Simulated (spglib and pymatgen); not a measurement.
Space group I4₁32 (No. 214); a = b = c = 11.9582 Å, α = β = γ = 90.00°

```json
[
 {"atom": "La", "site": "24g", "symmetry": "..2", "x": "0.1195", "y": "0.3695", "z": "0.1250"},
 {"atom": "Si", "site": "8a", "symmetry": ".32", "x": "0.1250", "y": "0.1250", "z": "0.1250"},
 {"atom": "Cl", "site": "24h", "symmetry": "..2", "x": "0.1234", "y": "0.1266", "z": "0.6250"}
]
```

**Question.** What layers does a cut along (211) meet, and what is the surface unit cell?

**Answer.** Surface mesh 10.356 Å × 16.911 Å, angle 90.0°, area 175.14 Å². The stacking repeats (up to a lateral shift) every 4.882 Å. Layers (atoms within 0.1 Å grouped), per mesh:

| layer | height (Å) | atoms | gap to next (Å) |
|---|---|---|---|
| 1 | 0.00 | Cl2 La2 Si2 | 1.20 |
| 2 | 1.20 | La3 Cl3 Si | 1.24 |
| 3 | 2.44 | La4 Cl4 | 1.24 |
| 4 | 3.68 | La3 Cl3 Si | 1.20 |

Coordinates from mp-1211457 of the Materials Project (computed, not measured). Analysis: spglib and pymatgen, 0.01 Å.
